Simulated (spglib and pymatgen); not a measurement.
Space group P4₂/mmc (No. 131); a = b = 2.9475 Å, c = 4.5681 Å, α = β = γ = 90.00°

```csv
atom,site,symmetry,x,y,z
Ti,2c,mmm.,0.0000,0.5000,0.0000
H,2e,-4m2,0.0000,0.0000,0.2500
```

Q: How many optical modes are there at Γ, of which symmetry, and which show in IR and Raman spectra?

A: Point group 4/mmm, 4 atoms in the primitive cell, 12 modes. Γ = B1g + Eg + 2A2u + B2u + 3Eu. Acoustic: A2u + Eu. IR active: A2u + 2Eu. Raman active: B1g + Eg. Silent: B2u. (Labels as in phonopy's character tables, standard setting.)

Q: State what symmetry allows for the dielectric, piezoelectric and elastic tensors.

A: 
| Property | Value |
|---|---|
| Point group | 4/mmm |
| Centre of inversion | yes |
| Chiral (Sohncke) group | no |
| Spontaneous polarisation | forbidden |
| Dielectric tensor | 2 independent; non-zero ε11, ε22, ε33 |
| Piezoelectric tensor | all zero |
| Elastic tensor | 6 independent; non-zero C11, C12, C13, C22, C23, C33, C44, C55, C66 |

(Cartesian frame: a along x, b in the xy plane; Voigt indices.)

Coordinates from mp-690760 of the Materials Project (computed, not measured). (spglib and pymatgen; tolerance 0.01 Å.)
